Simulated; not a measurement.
# BaAlPb (built on the sites of a database entry of BaAlGe): following an unstable mode, part 2 of 2

Which phase does BaAlPb (built on the sites of a database entry of BaAlGe) fall into along its unstable mode, and how much energy does it gain?

DFT PBEsol, scalar-relativistic, plane waves, PAW.

So far, highest frequency on the path or at a solved wavevector (cm⁻¹): step 2 (the dispersion) 277. Also lowest frequency on the path (cm⁻¹): step 2 -94.3.

The structure was built from a prototype and need not be the compound's stable phase.

## (6) Relaxation from the frozen mode

Starting from the lowest point found, all atoms and the cell are let go, so that strain and other modes of the same symmetry can join in.

Contents of input.yaml:

```yaml
crystal:
  lattice:
    - [-4.7220077794, 3.0509e-06, 0.0]
    - [-2.3610065318, -4.0893771683, -5.0455707787]
    - [-2.3610065318, -4.0893771683, 5.0455707787]
  atoms:
    - { symbol: Ba, position: [-0.0019703703, 0.0019703703, 0.0019703703] }
    - { symbol: Ba, position: [0.0019703703, 0.4980296297, 0.4980296297] }
    - { symbol: Al, position: [0.6666666667, 0.0387397661, 0.6279269006] }
    - { symbol: Al, position: [0.6666666667, 0.6279269006, 0.0387397661] }
    - { symbol: Pb, position: [0.3333333333, 0.91968641, 0.4136469234] }
    - { symbol: Pb, position: [0.3333333333, 0.4136469234, 0.91968641] }
kpoints:
  mp_grid: { grid: [8, 8, 8] }
hamiltonian:
  xc: pbesol
scf:
  occupations: { method: methfessel_paxton, width: 0.15 }
output:
  forces: true
  stress: true
  eigenvalues: true
relax:
  adjacent_minimum: "off"
  f_tol: 0.002
  max_steps: 120
  cell: { stress_tol: 0.03 }
```

Launch:

```
$ dft run input.yaml --threads 8 --pin off --max-ram 14336MiB --backend cpu --events-out ev --progress --plain --runs-dir out
```

Numbers of over 12 decimals in the logs are rounded to 6 here.

The program printed:

```text
[...]
Crystal: 6 atoms, lattice volume = 194.861 Å³
Basis set: ecut = 420 eV, 3811 PW (Γ), exchange–correlation on 64×96×96 points (8 copies of the dense FFT grid, shifted against one another)
Bands: 33, of which v1, the nominal top of the filled ones, is band 27 counted from 1 (26 counted from 0)
Symmetry: 4 space group operations
[...]
k-points: 95 of 512 (time reversal used)
[...]
SCF iter   1: F=—  HF=-36286.306516 eV  |F-HF|=—  |Δ(HF+E_count)|=         —  Δρ=2.42e-3  dr2=2.23e-2  ethr=1.77e-3  ⟨swp⟩=10.0  Hψ=18834  notcnv=0
[...]
SCF iter   7: F=-36286.299470 eV  HF=-36286.299470 eV  |F-HF|=2.08e-8  |Δ(HF+E_count)|=  7.42e-10  S|Δr|=    0.00e0  Δρ=3.25e-6  dr2=4.86e-8  ethr=1.85e-10  ⟨swp⟩=10.5  Hψ=17822  notcnv=0
SCF 1 converged in 7 iterations: F = -36286.299470 eV  dr2 = 4.86e-8
[...]
relax step   1: F+E_penalty+E_count = -36286.29947026 eV  Δ(F+E_penalty+E_count) = +0.000e0 eV  max|allowed force component| = 2.053e-1 eV/Å  Δτ_max = 0.0000 Å  P = -0.036 GPa  Ω = 194.861 Å³  (7 SCF iters, dr2 threshold 1.00e-7 eV, accepted)
Crystal: 6 atoms, lattice volume = 193.683 Å³
Basis set: ecut = 420 eV, 3775 PW (Γ), exchange–correlation on 64×96×96 points (8 copies of the dense FFT grid, shifted against one another)
[...]
iter 1 solved again at ethr=3.41e-4 eV; its pass at ethr=3.10e-3 eV (dr2=1.84e-1 eV) is discarded
[...]
SCF iter   7: F=-36286.323458 eV  HF=-36286.323458 eV  |F-HF|=7.23e-9  |Δ(HF+E_count)|=   2.41e-7  S|Δr|=    0.00e0  Δρ=4.90e-6  dr2=9.90e-8  ethr=1.11e-9  ⟨swp⟩=8.9  Hψ=16138  notcnv=0
SCF 2 converged in 7 iterations: F = -36286.323458 eV  dr2 = 9.90e-8
[...]
relax step   2: F+E_penalty+E_count = -36286.32345793 eV  Δ(F+E_penalty+E_count) = -2.399e-2 eV  max|allowed force component| = 1.119e-1 eV/Å  Δτ_max = 0.1149 Å  P = -0.161 GPa  Ω = 193.683 Å³  energy of the carried Pulay correction = +1.044e-4 eV  (7 SCF iters, dr2 threshold 6.00e-7 eV, accepted)
Crystal: 6 atoms, lattice volume = 192.698 Å³
Basis set: ecut = 420 eV, 3763 PW (Γ), exchange–correlation on 64×96×96 points (8 copies of the dense FFT grid, shifted against one another)
[...]
SCF iter   6: F=-36286.335104 eV  HF=-36286.335104 eV  |F-HF|=1.69e-8  |Δ(HF+E_count)|=   5.36e-9  S|Δr|=    0.00e0  Δρ=3.28e-6  dr2=5.14e-8  ethr=1.11e-9  ⟨swp⟩=8.7  Hψ=16979  notcnv=0
SCF 3 converged in 6 iterations: F = -36286.335104 eV  dr2 = 5.14e-8
relax step   3: F+E_penalty+E_count = -36286.33510363 eV  Δ(F+E_penalty+E_count) = -1.165e-2 eV  max|allowed force component| = 1.082e-1 eV/Å  Δτ_max = 0.0460 Å  P = -0.196 GPa  Ω = 192.698 Å³  energy of the carried Pulay correction = +1.923e-4 eV  (6 SCF iters, dr2 threshold 6.00e-7 eV, accepted)
[...]
relax step   4: F+E_penalty+E_count = -36286.33729446 eV  Δ(F+E_penalty+E_count) = -2.191e-3 eV  max|allowed force component| = 9.755e-2 eV/Å  Δτ_max = 0.0213 Å  P = -0.180 GPa  Ω = 192.544 Å³  energy of the carried Pulay correction = +2.061e-4 eV  (5 SCF iters, dr2 threshold 6.00e-7 eV, accepted)
[...]
relax step   5: F+E_penalty+E_count = -36286.35122416 eV  Δ(F+E_penalty+E_count) = -1.393e-2 eV  max|allowed force component| = 5.143e-2 eV/Å  Δτ_max = 0.1949 Å  P = -0.000 GPa  Ω = 188.209 Å³  energy of the carried Pulay correction = +5.986e-4 eV  (6 SCF iters, dr2 threshold 5.95e-7 eV, accepted)
[...]
relax step   6: F+E_penalty+E_count = -36286.35329844 eV  Δ(F+E_penalty+E_count) = -2.074e-3 eV  max|allowed force component| = 4.017e-2 eV/Å  Δτ_max = 0.0698 Å  P = +0.016 GPa  Ω = 189.095 Å³  energy of the carried Pulay correction = +5.177e-4 eV  (6 SCF iters, dr2 threshold 1.65e-7 eV, accepted)
[...]
relax step   7: F+E_penalty+E_count = -36286.35383836 eV  Δ(F+E_penalty+E_count) = -5.399e-4 eV  max|allowed force component| = 7.861e-3 eV/Å  Δτ_max = 0.0121 Å  P = -0.007 GPa  Ω = 189.055 Å³  energy of the carried Pulay correction = +5.213e-4 eV  (5 SCF iters, dr2 threshold 1.01e-7 eV, accepted)
[...]
relax step   8: F+E_penalty+E_count = -36286.35387927 eV  Δ(F+E_penalty+E_count) = -4.091e-5 eV  max|allowed force component| = 1.834e-3 eV/Å  Δτ_max = 0.0034 Å  P = +0.004 GPa  Ω = 188.944 Å³  energy of the carried Pulay correction = +5.314e-4 eV  (6 SCF iters, dr2 threshold 3.86e-9 eV, accepted)
[...]
SCF iter   1: F=—  HF=-36286.353499 eV  |F-HF|=—  |Δ(HF+E_count)|=         —  Δρ=2.81e-5  dr2=2.26e-7  ethr=6.19e-7  ⟨swp⟩=3.1  Hψ=26200  notcnv=0
eigensolver tolerance schedule: the retry pair's looser diagonalisation over-reported the residual by 1480.06 of it (diagonalisation noise at 0.42 of the residual, at the tolerance the schedule requests for it); recorded, not acted on — ethr = c·dr2/N_el stays at c = 1.0e-1
[...]
SCF iter   2: F=—  HF=-36286.353511 eV  |F-HF|=—  |Δ(HF+E_count)|=   1.21e-5  S|Δr|=    0.00e0  Δρ=1.50e-5  dr2=6.37e-8  ethr=4.18e-10  ⟨swp⟩=3.0  Hψ=6812  notcnv=0
[...]
SCF iter   6: F=-36286.353511 eV  HF=-36286.353511 eV  |F-HF|=7.28e-12  |Δ(HF+E_count)|=  2.91e-11  S|Δr|=    0.00e0  Δρ=2.21e-8  dr2=4.18e-12  ethr=1.00e-12  ⟨swp⟩=6.0  Hψ=12919  notcnv=0
SCF 9 converged in 6 iterations: F = -36286.353511 eV  dr2 = 4.18e-12
relax step   9: F+E_penalty+E_count = -36286.35351141 eV  Δ(F+E_penalty+E_count) = +3.679e-4 eV  max|allowed force component| = 1.833e-3 eV/Å  Δτ_max = 0.0000 Å  P = +0.001 GPa  Ω = 188.944 Å³  stress off target by 8.29e-3 GPa  SCF on the basis re-selected at this cell (its energy is not comparable with the rows above)  (6 SCF iters)
basis re-selected at this cell: Δ(F+E_penalty+E_count) = +3.679e-4 eV, ΔP = -0.003 GPa vs the last step (what re-selecting the basis moved, of the pressure what is left beyond the Pulay correction that the steps carried, after the strain that the cell walked since its last selection, with what the two solves' SCF thresholds leave and, on support functions, any second-order correction that the steps lacked; it is no m [...]
SCF converged after 6 iterations
[...]
Free energy (F): -36286.353511 eV
[...]
Internal energy: -36286.354986 eV  (E = F + TS)
E sigma→0 (E₀):  -36286.353880 eV
Entropy (-TS):   0.001475 eV (0.246 meV/atom)
Fermi energy:    8.652461 eV
[...]
--- Forces (eV/Å), atoms counted from 1 ---
  atom   1  Ba     0.00000000     0.00150795     0.00000000
  atom   2  Ba    -0.00000000    -0.00133504     0.00000000
  atom   3  Al     0.00000000     0.00174669     0.00101448
  atom   4  Al     0.00000000     0.00174669    -0.00101448
  atom   5  Pb    -0.00000000    -0.00183329     0.00071223
  atom   6  Pb    -0.00000000    -0.00183329    -0.00071223
  max |Σ_I F_I| component: 2.80e-7 eV/Å
--- Stress (GPa, compression-positive) ---
        0.008045      -0.000000       0.000000
       -0.000000      -0.008293       0.000000
        0.000000       0.000000       0.002549
  P = ⅓ Tr σ = 0.0008 GPa (0.008 kbar)
--- Band table (eV; the first three rows and the last of 95) ---
  k-point 0: bands = [... 23 lower, 6.6448, 7.4214, 8.0291, 8.1872, 8.4722, 9.2082, 9.7122, 10.9212, ... 2 higher]
  k-point 1: bands = [... 23 lower, 6.8428, 7.4335, 7.6823, 8.0352, 8.9086, 9.2869, 9.6723, 10.7199, ... 2 higher]
  k-point 2: bands = [... 23 lower, 7.0062, 7.3110, 7.4453, 7.9252, 9.1580, 9.4207, 9.8726, 10.4632, ... 2 higher]
  k-point 94: bands = [... 23 lower, 6.7476, 7.1302, 7.6988, 7.9637, 8.6149, 9.0861, 9.2768, 11.5010, ... 2 higher]
--- Relaxed structure (8 steps of the walk, 8 accepted, 1 SCFs on fresh bases) ---
  F+E_penalty+E_count = -36286.35351141 eV   max|allowed force component| = 1.833e-3 eV/Å   (the final SCF, on the basis selected at the relaxed cell)
  cell:  # Å, volume = 188.9442 Å³
    - [-4.762398, 3.0769633938630953e-6, 0.0]
    - [-2.381202, -4.093247, -4.846294]
    - [-2.381202, -4.093247, 4.846294]
  atoms:
    - { symbol: Ba, position: [-0.029904, 0.029904, 0.029904] }
    - { symbol: Ba, position: [0.018569, 0.481431, 0.481431] }
    - { symbol: Al, position: [0.669541, 0.010092, 0.650826] }
    - { symbol: Al, position: [0.669541, 0.650826, 0.010092] }
    - { symbol: Pb, position: [0.336127, 0.908038, 0.419709] }
    - { symbol: Pb, position: [0.336127, 0.419709, 0.908038] }
```

Wall time 34 s (8 threads of Intel Xeon 6975P-C (Granite Rapids), shared host); peak memory 1.1 GiB; 4.4 min of CPU time.

Relaxation path:

```tsv
step	energy less that of the first step (eV)	largest force component (eV/Å)	pressure (GPa)	volume (Å³)
1	0.0000	0.2053	-0.04	194.86
2	-0.0240	0.1119	-0.16	193.68
3	-0.0356	0.1082	-0.20	192.70
4	-0.0378	0.0976	-0.18	192.54
5	-0.0518	0.0514	0.00	188.21
6	-0.0538	0.0402	0.02	189.09
7	-0.0544	0.0079	-0.01	189.06
8	-0.0544	0.0018	0.00	188.94
9*	-0.0540	0.0018	0.00	188.94
```

Relaxation steps marked * repeat the geometry before them on a plane-wave basis chosen anew for their cell, so energy and pressure can jump there.

Forces are held to the 4 operations that the run works with; a distortion that breaks them can't arise in this run.

```tsv
conventional cell, symmetrised	before	after	change
a (Å)	4.722	4.762	+0.9 %
b (Å)	10.091	9.693	-3.9 %
c (Å)	8.179	8.186	+0.1 %
volume (Å³/atom)	32.48	31.49	-3.0 %
```

The atoms that moved most (Å, as changes of fractional coordinates times the final cell):

```tsv
atom	dx	dy	dz	length
Al3	0.000	0.024	0.250	0.251
Al4	0.000	0.024	-0.250	0.251
Ba1	0.000	-0.229	0.000	0.229
Ba2	0.000	0.136	0.000	0.136
Pb5	0.000	0.023	0.086	0.089
Pb6	0.000	0.023	-0.086	0.089
```

The relaxed structure:

```xyz
6
Lattice="-4.7624 0.0000 0.0000 -2.3812 -4.0932 -4.8463 -2.3812 -4.0932 4.8463" Properties=species:S:1:pos:R:3 pbc="T T T"
Ba    0.0000   -0.2448    0.0000
Ba   -2.3812   -3.9412    0.0000
Al   -4.7624   -2.7053    3.1052
Al   -4.7624   -2.7053   -3.1052
Pb   -4.7624   -5.4348   -2.3666
Pb   -4.7624   -5.4348    2.3666
```

This step gave:

```yaml
pressure: 7.67e-4 GPa
volume_per_atom: 31.49 Å³
```

The distorted start has space group Imm2; the relaxation ends in Imm2.

## (7) The new phase in its own primitive cell

The relaxed structure is symmetrised, reduced to its primitive cell and relaxed tightly, as its phonons need.

input.yaml, the sections that differ from step 6:

```yaml
crystal:
  lattice:
    - [-2.3811992437, 4.8462941386, 4.0932483271]
    - [2.3811992437, -4.8462941386, 4.0932483271]
    - [2.3811992437, 4.8462941386, -4.0932483271]
  atoms:
    - { symbol: Ba, position: [0.9700962514, 0.9700962514, 0.0] }
    - { symbol: Ba, position: [0.5185685013, 0.0185685013, 0.5] }
    - { symbol: Al, position: [0.9899079351, 0.6695408336, 0.3203671014] }
    - { symbol: Al, position: [0.3491737322, 0.6695408336, 0.6796328986] }
    - { symbol: Pb, position: [0.0919623207, 0.33612679, 0.7558355307] }
    - { symbol: Pb, position: [0.5802912594, 0.33612679, 0.2441644693] }
relax:
  adjacent_minimum: "off"
  f_tol: 0.001
  max_steps: 60
  cell: { stress_tol: 0.01 }
# kpoints, hamiltonian, scf, output: as in step 6
```

The program printed:

```text
[...]
Crystal: 6 atoms, lattice volume = 188.944 Å³
Basis set: ecut = 420 eV, 3683 PW (Γ), exchange–correlation on 96×96×96 points (8 copies of the dense FFT grid, shifted against one another)
Bands: 33, of which v1, the nominal top of the filled ones, is band 27 counted from 1 (26 counted from 0)
Symmetry: 4 space group operations
[...]
k-points: 95 of 512 (time reversal used)
[...]
- [-2.381578, 4.846480, 4.092640]
    - [2.381578, -4.846480, 4.092640]
    - [2.381578, 4.846480, -4.092640]
  atoms:
    - { symbol: Ba, position: [0.970152, 0.970152, 0] }
    - { symbol: Ba, position: [0.518535, 0.018535, 0.5] }
    - { symbol: Al, position: [0.989957, 0.669570, 0.320387] }
    - { symbol: Al, position: [0.349183, 0.669570, 0.679613] }
    - { symbol: Pb, position: [0.091932, 0.336086, 0.755846] }
    - { symbol: Pb, position: [0.580240, 0.336086, 0.244154] }
[key lines of the parts left out:]
SCF converged after 6 iterations
Free energy (F): -36286.353515 eV
Fermi energy:    8.651792 eV
P = ⅓ Tr σ = -0.0009 GPa (-0.009 kbar)
```

Run time: 12 s. Hardware: 8 threads; peak memory 1 GiB; 89 s of CPU time.

Little changed from the start: no atom moved by 0.005 Å and no cell edge by 0.1 %.

Numbers from this step:

- pressure: -8.80e-4 GPa

The largest force component left is 0.90 meV/Å and the pressure is -0.001 GPa, within the tolerances set. The cell now holds 31.49 Å³/atom.

## (8) Modes of the new phase, k-mesh 8×8×8

A relaxed structure may still be a saddle point, so its zone-centre modes are computed. No field response is asked, since the mesh shows no gap.

Contents of input.yaml:

```yaml
crystal:
  lattice:
    - [-2.3815775577, 4.8464803373, 4.0926399512]
    - [2.3815775577, -4.8464803373, 4.0926399512]
    - [2.3815775577, 4.8464803373, -4.0926399512]
  atoms:
    - { symbol: Ba, position: [0.9701524612, 0.9701524612, 0.0] }
    - { symbol: Ba, position: [0.5185354156, 0.0185354156, 0.5] }
    - { symbol: Al, position: [0.9899571308, 0.6695700823, 0.3203870484] }
    - { symbol: Al, position: [0.3491830339, 0.6695700823, 0.6796129516] }
    - { symbol: Pb, position: [0.0919323921, 0.3360859793, 0.7558464128] }
    - { symbol: Pb, position: [0.5802395665, 0.3360859793, 0.2441535872] }
kpoints:
  mp_grid: { grid: [8, 8, 8] }
hamiltonian:
  xc: pbesol
scf:
  occupations: { method: methfessel_paxton, width: 0.15 }
output:
  eigenvalues: true
phonons:
  method: dfpt
```

The program printed:

```text
zone centre: on kpoints.mp_grid the ground state, and the responses unless they are solved on pairs of k-points, stand on 150 of the mesh's 512 k-points, reduced under 2 symmetry operations, with k and −k counted as one. Each operation leaves every solved displacement unchanged or reverses it
[...]
Crystal: 6 atoms, lattice volume = 188.953 Å³
Basis set: ecut = 420 eV, 3683 PW (Γ), exchange–correlation on 96×96×96 points (8 copies of the dense FFT grid, shifted against one another)
Bands: 33, of which v1, the nominal top of the filled ones, is band 27 counted from 1 (26 counted from 0)
Symmetry: 4 space group operations
k-points: 150 of 512 (irreducible under 2 space group operations, time reversal used)
[...]
SCF iter   1: F=—  HF=-36286.360290 eV  |F-HF|=—  |Δ(HF+E_count)|=         —  Δρ=2.23e-3  dr2=1.72e-2  ethr=1.77e-3  ⟨swp⟩=9.7  Hψ=28894  notcnv=0
[...]
SCF iter  11: F=-36286.353515 eV  HF=-36286.353515 eV  |F-HF|=1.46e-11  |Δ(HF+E_count)|=    0.00e0  S|Δr|=    0.00e0  Δρ=1.83e-8  dr2=1.83e-12  ethr=1.00e-12  ⟨swp⟩=10.2  Hψ=26890  notcnv=0
SCF 1 converged in 11 iterations: F = -36286.353515 eV  dr2 = 1.83e-12
[...]
DFPT response loops at Γ: preconditioner auto → Kerker (q_TF=auto, 2.214 Å⁻¹) (partly filled bands, converged f_vac=0.000); β = 1.00, the filter's whole step (`scf.mixing.beta` (0.50) is not read by the response loops under this deck's `scf.mixing.preconditioner`; to damp them name `kerker` or `kerker_dos`, under which they read `scf.mixing.beta`, and type it under 1.00, their step now; both keys bind the ground state too); Broyden in place of MSR1
SCF converged after 11 iterations
[...]
Free energy (F): -36286.353515 eV
[...]
Internal energy: -36286.354983 eV  (E = F + TS)
E sigma→0 (E₀):  -36286.353882 eV
Entropy (-TS):   0.001468 eV (0.245 meV/atom)
Fermi energy:    8.651792 eV
[...]
--- Band table (eV; the first three rows and the last of 150) ---
  k-point 0: bands = [... 23 lower, 6.6452, 7.4192, 8.0298, 8.1866, 8.4718, 9.2084, 9.7093, 10.9204, ... 2 higher]
  k-point 1: bands = [... 23 lower, 6.7687, 7.2300, 7.9934, 8.0410, 9.1290, 9.3604, 9.9126, 10.6376, ... 2 higher]
  k-point 2: bands = [... 23 lower, 6.7673, 7.1530, 7.6969, 8.0521, 9.5250, 9.7064, 10.3276, 10.6293, ... 2 higher]
  k-point 149: bands = [... 23 lower, 7.2616, 8.0009, 8.1378, 8.1426, 8.6113, 9.4855, 9.5948, 10.0040, ... 2 higher]
--- Phonons (Γ-DFPT): 12 representative perturbations + reference, on 150 of 512 k-points (Σ response iterations 39) ---
  k mesh reduced under 2 symmetry operations, with k and −k counted as one. Each operation leaves every solved displacement unchanged or reverses it
  ASR residual: 1.092e-5 → 0.000e0 eV/Å²; symmetrization residual: 4.311e-6 eV/Å²
  ASR residual per site (eV/Å²): 2.38e-6 9.77e-6 8.71e-6 8.71e-6 1.09e-5 1.09e-5
  Γ frequencies (cm⁻¹): 0.00 0.00 0.00 32.99 41.73 67.14 67.21 67.22 80.87 96.27 97.02 100.15 127.81 147.85 241.54 250.80 252.66 259.90
  non-analytic LO–TO correction: not included (Born effective charges unavailable; polar crystals: no LO–TO splitting at Γ)
```

Run time: 1.9 min. Hardware: 8 threads; peak memory 3.9 GiB; 14 min of CPU time.

This step gave:

| Quantity | Value |
| --- | --- |
| sum-rule residual before enforcement | 1.09e-5 eV/Å² |
| point group | mm2 |
| highest optical mode at the zone centre (no LO-TO term) | 259.9 cm⁻¹ |
| lowest optical zone-centre mode | 32.99 cm⁻¹ |

Patterns of degenerate modes are one choice out of their space. The modes at Γ (shares of kinetic energy by element, %):

```tsv
mode	frequency (cm⁻¹)	symmetry	Ba %	Al %	Pb %
1	0.0	acoustic	37	7	56
2	0.0	acoustic	37	7	56
3	0.0	acoustic	37	7	56
4	33.0	B2	18	24	58
5	41.7	A1	29	4	67
6	67.1	A2	0	6	94
7	67.2	not assigned	90	2	8
8	67.2	not assigned	50	11	38
9	80.9	B2	77	5	18
10	96.3	A1	64	5	32
11	97.0	B2	49	3	49
12	100.2	B1	71	0	29
13	127.8	B2	17	64	19
14	147.8	A1	18	81	0
15	241.5	A2	0	94	6
16	250.8	B1	2	91	7
17	252.7	A1	2	91	7
18	259.9	B2	2	98	0
```

Displacements in mode 4 (33.0 cm⁻¹), the largest set to 1:
```
Ba1  0.00 -0.55  0.00
Ba2  0.00  0.00  0.00
Al3  0.00 -1.00 -0.02
Al4  0.00 -1.00  0.02
Pb5  0.00  0.31  0.47
Pb6  0.00  0.31 -0.47
```

Displacements in mode 18 (259.9 cm⁻¹), the largest set to 1:
```
Ba1  0.00 -0.07  0.00
Ba2  0.00  0.05  0.00
Al3  0.00  0.05 -1.00
Al4  0.00  0.05  1.00
Pb5  0.00  0.00 -0.02
Pb6  0.00  0.00  0.02
```

Before it was imposed, the acoustic sum rule was missed by 1.1e-5 eV/Å². Small misses are needed for a sound result but don't prove that mesh and cutoff are converged. The lowest optical mode is real, 33.0 cm⁻¹.

## (9) What came out

```yaml
unstable_mode_of_the_parent: q = (0, -0.5, -0.5), 94i cm⁻¹
depth_at_the_lowest_point_sampled: 13.2 meV/atom
largest_atomic_shift_at_that_point: 0.45 Å
space_group_reached_within_0p01_a: Imm2
energy_gained_over_the_parent_first_relaxation_on_the_mesh_of_the_frozen_mode: 22.2 meV/atom
volume_per_atom_phase_reached: 31.5 Å³
lowest_optical_zone_centre_mode_phase_reached: 33.0 cm⁻¹
highest_optical_mode_at_the_zone_centre_no_lo_to_term_phase_reached: 260 cm⁻¹
```

In words: Along this mode the structure falls into Imm2, 22.2 meV/atom below the parent. At the parent's cell the well is 13.17 meV/atom deep on the steps tried, with its lowest point at a shift of 0.45 Å. Relaxing atoms and cell changes the gain by +9.00 meV/atom against the lowest step (energies at zero smearing). The new phase has no imaginary mode at the zone centre of its cell; other wavevectors were not checked. Of the 2 patterns followed to their end from this parent, this one ends 17.7 meV/atom above the lowest, P-6m2. Each path keeps the symmetry of its pattern, so a lower phase may lie along a pattern not tried. With no gap, or one that is small against the smearing, the frequencies hang on the k mesh and the smearing, most of all near Kohn anomalies. The phonon runs are without spin polarisation, although the cell has an odd electron count. Spin-orbit coupling is left out, which can matter for the heavy elements here. The starting cell was built on a prototype and not taken from a measurement, so the phase need not exist.

[Logs are printed without paths, hosts, clocks, repeated set-up lines and the standing remarks that a program may print on its own settings, such as how far it seeks lower states.]

[Hosts, paths, dates, database ids (printed as entryN), source tags and the programs' standing remarks are cut or masked in the printed files.]
